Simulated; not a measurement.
## Unnamed-code run on K₂LiGaCl₆ (P1, 10 atoms in the cell): self-consistent single point

Computed with PBEsol, default PAW files made with PBE (plane waves; the unnamed code).

The input file:

Input for the unnamed code:
```yaml
# K2LiGaCl6
crystal:
  lattice:
    - [0.000000, 4.811047, 4.811047]
    - [4.811047, 0.000000, 4.811047]
    - [4.811047, 4.811047, 0.000000]
  atoms:
    - { symbol: K, position: [0.225617, 0.267511, 0.239448] }
    - { symbol: K, position: [0.745558, 0.758695, 0.742610] }
    - { symbol: Li, position: [0.505515, 0.496543, 0.497992] }
    - { symbol: Ga, position: [-0.000051, 0.002079, -0.001234] }
    - { symbol: Cl, position: [0.737222, 0.259783, 0.248153] }
    - { symbol: Cl, position: [0.240657, 0.743580, 0.761242] }
    - { symbol: Cl, position: [0.268756, 0.741717, 0.244025] }
    - { symbol: Cl, position: [0.725069, 0.281184, 0.767877] }
    - { symbol: Cl, position: [0.269700, 0.226289, 0.737657] }
    - { symbol: Cl, position: [0.781957, 0.722619, 0.262230] }
kpoints:
  mp_grid: { grid: [4, 4, 4], shift: [0.5, 0.5, 0.5] }
hamiltonian:
  xc: pbesol
  pseudopotentials: { kind: paw }
scf:
  occupations: { method: gaussian, width: 0.2 eV }
output:
  forces: true
  eigenvalues: true
  stress: true
```

Output (repeated stretches shortened):

```
WARN basis.ecutwfc = 420 eV, the default
WARN dft: RAYON_NUM_THREADS=1 ignored (pool sized by the plan → 1); use --threads N
Pseudopotentials: kind: paw
Pseudopotential: K, paw, valence charge 9
Pseudopotential: Li, paw, valence charge 3
Pseudopotential: Ga, paw, valence charge 13
Pseudopotential: Cl, paw, valence charge 7
Crystal: 10 atoms, lattice volume = 222.715 Å³
Basis set: ecut = 420 eV, 4285 PW (Γ), exchange–correlation on 96×96×96 points (8 copies of the dense FFT grid, shifted against one another)
Bands: 48, of which v1, the nominal top of the filled ones, is band 38 counted from 1 (37 counted from 0)
Symmetry: 1 space group operations
Space group: P1 (ITA 1), of the structure as read, at distance tolerance 6.1e-5 Å
k-points: 32 of 64 (time reversal used)
PAW frozen core: K, regenerated for the run's functional, and the local potential with it
PAW frozen core: Ga, regenerated for the run's functional, and the local potential with it
PAW frozen core: Cl, regenerated for the run's functional, and the local potential with it
Initial density: superposition of atomic densities (neutral atoms: chi_scale 0, normalization atom), corrected by the library's trained network
Initial wavefunctions: pseudopotential atomic-orbital guess
Eigensolver: davidson
Functional: x = pbesol(κ = 0.804, μ = 0.12345679012345678), c = pbesol(β = 0.046)
SCF iter   1: F=—  HF=-13358.653725 eV  |F-HF|=—  |Δ(HF+E_count)|=         —  Δρ=4.38e-3  dr2=6.05e-2  ethr=1.77e-3  ⟨swp⟩=9.5  Hψ=7696  notcnv=0
all-band conjugate gradients solve this SCF's bands
preconditioner: auto → Resta (q_TF=auto, 2.281 Å⁻¹)
SCF iter   2: F=—  HF=-13358.635787 eV  |F-HF|=—  |Δ(HF+E_count)|=   1.79e-2  Δρ=1.62e-3  dr2=6.57e-3  ethr=7.96e-5  ⟨swp⟩=2.1  Hψ=2266  notcnv=0
SCF iter   3: F=—  HF=-13358.634576 eV  |F-HF|=—  |Δ(HF+E_count)|=   1.21e-3  Δρ=4.84e-4  dr2=4.11e-4  ethr=8.65e-6  ⟨swp⟩=2.2  Hψ=2145  notcnv=0
SCF iter   4: F=—  HF=-13358.634734 eV  |F-HF|=—  |Δ(HF+E_count)|=   1.59e-4  Δρ=7.37e-5  dr2=1.55e-5  ethr=5.41e-7  ⟨swp⟩=2.9  Hψ=2562  notcnv=0
SCF iter   5: F=—  HF=-13358.634603 eV  |F-HF|=—  |Δ(HF+E_count)|=   1.31e-4  Δρ=3.03e-5  dr2=1.83e-6  ethr=2.04e-8  ⟨swp⟩=2.0  Hψ=2538  notcnv=0
SCF iter   6: F=—  HF=-13358.634603 eV  |F-HF|=—  |Δ(HF+E_count)|=   3.44e-7  Δρ=1.22e-5  dr2=3.63e-7  ethr=2.40e-9  ⟨swp⟩=2.0  Hψ=2404  notcnv=0
SCF iter   7: F=-13358.634603 eV  HF=-13358.634603 eV  |F-HF|=1.55e-8  |Δ(HF+E_count)|=   1.33e-7  Δρ=3.40e-6  dr2=4.37e-8  ethr=1.32e-10  ⟨swp⟩=11.6  Hψ=7323  notcnv=0
SCF 1 converged in 7 iterations: F = -13358.634603 eV  dr2 = 4.37e-8
SCF converged after 7 iterations
Free energy (F): -13358.634603 eV
Harris-Foulkes:  -13358.634603 eV  (|F-HF|=1.55e-8)
Internal energy: -13358.634603 eV  (E = F + TS)
E sigma→0 (E₀):  -13358.634603 eV
Fermi energy:    4.181870 eV
--- Per-component energies (eV) ---
  E_band       = -463.165135
  E_kinetic    = 1613.024412
  E_local      = -4955.662825  (includes V_loc(G=0)·N_el)
  E_nonlocal   = 599.705440
  E_hartree    = 1943.156431
  E_xc         = -981.743713
  E_vxc        = -1127.668819  (∫ρ·V_xc dr)
  E_paw        = -7351.254520  (= ΣΔE_a)
  E_vpaw       = -478.882017  (= ΣTr[D̂ρ^β])
  E_aug_tail   = 0.000455  (compensation charges beyond the density's cutoff)
  E_ewald      = -4227.409624
  E_core_change = 1.549341  (= ΣΔE_core)
  E_smearing   = -0.000000  (= −TS)
  E_closure    = 0.000000  (closes the sum)
  Σ components = -13358.634603   (vs F -13358.634603, Δ=0.00e0)
--- Forces (eV/Å), atoms counted from 1 ---
  atom   1  K     -0.09441130     0.18572703     0.00364842
  atom   2  K     -0.00240066     0.06176394     0.00808078
  atom   3  Li     0.14026848    -0.06083328     0.00943315
  atom   4  Ga     0.01472310     0.11312217    -0.05329613
  atom   5  Cl    -1.10389695     0.34148880     0.08750550
  atom   6  Cl     0.60427199    -0.31959686     0.03022873
  atom   7  Cl     0.25319335    -0.90393932     0.09565969
  atom   8  Cl    -0.35365765     1.02391571    -0.18210268
  atom   9  Cl     0.25626863    -0.09462403    -0.76379620
  atom  10  Cl     0.28563931    -0.34699431     0.76463748
  max |Σ_I F_I| component: 2.99e-5 eV/Å
--- Stress (GPa, compression-positive) ---
        0.410970       0.399885      -0.019733
        0.399885       0.200353       0.127318
       -0.019733       0.127318       0.197099
  P = ⅓ Tr σ = 0.2695 GPa (2.695 kbar)
  The stress holds the Pulay correction. Without it, at fixed plane waves, as pw.x and ABINIT print it: P = 0.2610 GPa
--- Band table (eV; the first three rows and the last of 32) ---
  k-point 0: bands = ["-40.2056", "-24.5475", "-24.5289", "-11.2226", "-11.1817", "-11.0825", "-10.8068", "-10.7968", "-10.7945", "-10.3597", "-10.2877", "-10.1900", "-9.5743", "-9.5202", "-8.1426", "-8.1302", "-8.1258", "-8.1024", "-8.0967", [...]
  k-point 1: bands = ["-40.2056", "-24.5473", "-24.5290", "-11.2303", "-11.1766", "-11.0136", "-10.8064", "-10.7964", "-10.7918", "-10.4416", "-10.3059", "-10.1317", "-9.6691", "-9.5774", "-8.1332", "-8.1123", "-8.0935", "-8.0882", "-8.0768", [...]
  k-point 2: bands = ["-40.2056", "-24.5472", "-24.5290", "-11.2401", "-11.1707", "-10.9327", "-10.8077", "-10.7962", "-10.7829", "-10.5941", "-10.2233", "-10.1130", "-9.7370", "-9.6162", "-8.1204", "-8.1089", "-8.0871", "-8.0724", "-8.0579", [...]
  k-point 31: bands = ["-40.2056", "-24.5472", "-24.5290", "-11.2368", "-11.1839", "-10.9058", "-10.8063", "-10.7962", "-10.7809", "-10.6265", "-10.2415", "-10.0407", "-9.7677", "-9.6332", "-8.1154", "-8.1090", "-8.0875", "-8.0780", "-8.0624", [...]
```

The run converged in 7 iterations.

The starting cell was generated: these elements placed on a structure prototype, without a prior relaxation; it need not be a known phase or ordering of this composition. Its atoms were displaced at random. Forces in this geometry exceed 1 eV/Å. The unnamed code's pressure includes its estimate of the finite-basis (Pulay) stress. The shifted mesh does not hold Γ, so a gap read on it misses any band edge there.
